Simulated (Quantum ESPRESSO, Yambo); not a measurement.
An input for Yambo 5.3.0 (MoS2 (2H monolayer)):

```
HF_and_locXC
gw0
dyson
ppa
em1d
rim_cut
rim_w
RandQpts= 3000000
RandGvec= 100 RL
CUTGeo= "slab z"
RandGvecW= 9 RL
EXXRLvcs= 72 Ry
VXCRLvcs= 288 Ry
Chimod= "HARTREE"
% BndsRnXp
 1 | 99 |
%
NGsBlkXp= 9.5 Ry
% LongDrXp
 1 | 1 | 0 |
%
% GbndRnge
 1 | 99 |
%
DysSolver= "n"
ExtendOut
PPAPntXp= 10 eV
% QPkrange
 1 | 1 | 12 | 15 |
 12 | 12 | 12 | 15 |
%
```

```sh
OMP_NUM_THREADS=1 mpirun -n 4 yambo -F gw7.in -J gw7 -C gw7 > gw7.log
```

The stored states that it reads are on a 9×9×1 mesh. The cell holds 3 atoms: 1 Mo and 2 S. Its edges and angles: a = 3.185 Å, b = 3.185 Å, c = 16.000 Å, α = 90.0°, β = 90.0°, γ = 120.0°. Vacuum lies along c.

**Question.** Estimate wall time and host memory on 4 MPI ranks of Arm Neoverse V2, shared host.

It took 9.1 min; on shared hardware allow 4.6 min to 18 min. Peak host memory was 2.4 GiB.

The screening grows as filled bands × empty bands × pairs of k points, times the square of the screening basis for the matrix.

[Paths, hosts, dates, memory and timing lines, banners, echoed tables and standing remarks are left out of the program output.]

[Logs are printed without paths, hosts, clocks, repeated set-up lines and the standing remarks that a program may print on its own settings, such as how far it seeks lower states.]

[Runs of the session that timed out or met a known fault of the program may be left out.]

[Hosts, paths, dates, database ids (printed as entryN), source tags and the programs' standing remarks are cut or masked in the printed files.]

[This study's Quantum ESPRESSO runs used version 7.5.]
